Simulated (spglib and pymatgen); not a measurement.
GdRh: cubic, a = 3.4480 Å, b = 3.4480 Å, c = 3.4480 Å, α = 90.00°, β = 90.00°, γ = 90.00°.

### Question
Give the spacings of the planes (122) and (120) and the angle between them.

### Answer
d(122) = 1.149 Å, d(120) = 1.542 Å, angle between normals 41.8°; both lie in the zone [-2 1 0].

### Question
Give the spacings of the planes (323) and (211) and the angle between them.

### Answer
d(323) = 0.735 Å, d(211) = 1.408 Å, angle between normals 16.8°; both lie in the zone [-1 3 -1].

### Question
Compute d for (311) and (-1 0 3) and their interplanar angle.

### Answer
d(311) = 1.040 Å, d(-1 0 3) = 1.090 Å, angle between normals 90.0°; both lie in the zone [3 -10 1].

Coordinates from mp-1742 of the Materials Project (computed, not measured). Worked out with spglib and pymatgen to 0.01 Å.
